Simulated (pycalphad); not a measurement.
CALPHAD calculation (pycalphad, COST 507 light-alloy database (1999)), 1 atm. These are 1990s assessments: newer ones move some temperatures and phases. Diffusion is slow at the low end, where real alloys seldom reach equilibrium.

Molar enthalpy of Y-1.055Cu (wt.%) in equilibrium (SER reference):

```csv
T (K),H (kJ/mol),phases
1950,69.85,LIQUID
1875,66.63,LIQUID
1800,63.41,LIQUID
1725,49.62,HCP_A3 + LIQUID
1650,43.38,HCP_A3 + LIQUID
1575,39.98,HCP_A3 + LIQUID
1500,37.07,HCP_A3 + LIQUID
1425,34.33,HCP_A3 + LIQUID
1350,31.67,HCP_A3 + LIQUID
1275,29.07,HCP_A3 + LIQUID
1200,26.54,HCP_A3 + LIQUID
1125,24.05,HCP_A3 + LIQUID
1050,21.22,HCP_A3 + CUY
975,18.85,HCP_A3 + CUY
900,16.52,HCP_A3 + CUY
825,14.24,HCP_A3 + CUY
750,12.00,HCP_A3 + CUY
675,9.79,HCP_A3 + CUY
600,7.64,HCP_A3 + CUY
525,5.52,HCP_A3 + CUY
```

Cooling from 1800 K to 1050 K, across the freezing range, releases 42.2 kJ/mol, or 477 J/g. The slope is 43 J/(mol K) in the liquid and 32 J/(mol K) just below the solidus, where it includes any heat of precipitation. Liquidus 1766 K, solidus 1070 K. Changes were sought between steps of 75 K, so a narrower field can be missed.

Database names, with the compositions (at.%) that they take in these runs: CUY: Y 50 Cu 50. HCP_A3 is hcp.
